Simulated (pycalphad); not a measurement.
**Phase fractions of Al-22.16Li-0.95Cu (at.%)**

CALPHAD calculation (pycalphad, COST 507 light-alloy database (1999)), 1 atm. The data set is of 1999 and partly superseded. Amounts are mole fractions of atoms. Diffusion is slow at the low end, where real alloys seldom reach equilibrium.

```tsv
T (°C)	liquid	fcc	ALLI	ALCULI_T2
607	1.000	-	-	-
567	[?]	[?]	[?]	-
527	-	0.684	0.242	0.074
487	-	0.651	0.270	0.079
447	-	0.624	0.294	0.082
407	-	0.601	0.316	0.084
367	-	[?]	[?]	[?]
327	-	0.564	0.350	0.086
287	-	0.550	0.364	0.086
247	-	0.538	0.376	0.086
207	-	0.529	0.385	0.086
167	-	0.521	0.392	0.086
127	-	0.516	0.398	0.086
```

**Question.** Complete the blanks.

**Answer.** 
- 567, liquid: 0.171
- 567, fcc: 0.624
- 567, ALLI: 0.205
- 367, fcc: 0.581
- 367, ALLI: 0.334
- 367, ALCULI_T2: 0.085

Database names, with the compositions (at.%) that they take in these runs: ALLI: Al 53 Li 46; ALCULI_T2: Al 57 Li 32 Cu 11.
